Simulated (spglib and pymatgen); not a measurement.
Film: NdBRh3, Pm-3m (No. 221), a = b = c = 4.2332 Å, α = β = γ = 90.00°.

Substrate: MgO, Fm-3m (No. 225), a = b = c = 4.1940 Å, α = β = γ = 90.00°; face (110).

Question: Find a small coincidence cell for low-index faces of NdBRh3 on MgO (110), and its misfit.

Answer: This is not unique; one that fits is lattice matching after Zur and McGill, cells up to 250 Å², about 3 % in length and 1 % in angle, strain as put on the film; geometry alone, chemistry at the interface ignored.

```
film face  film meshes  substrate meshes  area (Å²)  side 1 (Å)  side 2 (Å)  angle (°)  strain 1 (%)  strain 2 (%)
---------  -----------  ----------------  ---------  ----------  ----------  ---------  ------------  ------------
(001)                5                 7       87.1        4.19       20.76       90.0          -0.9          -1.9
(110)                1                 2       24.9        4.19        5.93       90.0          -0.9          -0.9
(111)                4                10      124.4        5.93       20.97       90.0          -0.9          +1.1
(211)                4                14      174.1        5.93       29.36       90.0          -0.9          +0.1
```

MgO: Structure: Materials Project mp-1265, relaxed with DFT.

The structure is the DFT-relaxed one (GGA, GGA+U or r2SCAN) of Materials Project entry mp-3591. Worked out with spglib and pymatgen to 0.01 Å.
